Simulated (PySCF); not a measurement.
Gas-phase reaction: PbCl₂ + 4 ClF → PbF₄ + 3 Cl₂

Computed with PySCF and rigid-rotor harmonic-oscillator thermochemistry at 1 bar. 'Table' is the NASA 1993 thermochemical table (part measured, part estimated). The levels and the table disagree on Pb(II) against Pb(IV) halides; the missing spin-orbit coupling or old entries may matter. S°(298 K) at PBE0/def2-TZVP differs from the NASA 1993 table for PbF₄ (+10 J/mol/K); whether the harmonic model or the table's entry is off was not settled. † marks an energy on the PBE0/def2-TZVP geometry and frequencies. All species are closed-shell singlets. B3LYP is the form with VWN-RPA correlation. Pb: scalar-relativistic def2 core potential, no spin-orbit coupling. For this reaction the table lies outside the span of B3LYP, CCSD(T), M06-2X, MP2, PBE0, r2SCAN, ωB97M-V, ωB97X-V in their largest bases here; which side is off was not settled. The harmonic model lacks anharmonicity and excited electronic states, which grow with temperature; levels with a mode under 35 cm⁻¹ are left out. Soft modes under 120 cm⁻¹ make the harmonic entropy rough for PbCl₂, PbF₄. The table's entry may be an old estimate for PbCl₂, ClF, PbF₄ (not checked at source).

| level | ΔH°(298 K), kJ | minus table | ΔG°(1400 K), kJ |
|---|---|---|---|
| table | -758.2 | - | -510.2 |
| B3LYP/def2-TZVP† | -309.9 | 448.3 | -80.1 |
| BLYP/def2-TZVP† | -310.5 | 447.7 | -80.7 |
| M06-2X/def2-TZVP† | -310.9 | 447.3 | -81.1 |
| PBE/def2-TZVP† | -331.9 | 426.3 | -102.1 |
| PBE0/def2-SVP† | -287.6 | 470.6 | -57.8 |
| r2SCAN/def2-TZVP† | -355.5 | 402.7 | -125.7 |
| LDA/def2-TZVP† | -350.0 | 408.2 | -120.2 |
| ωB97M-V/def2-TZVP† | -332.7 | 425.5 | -102.8 |
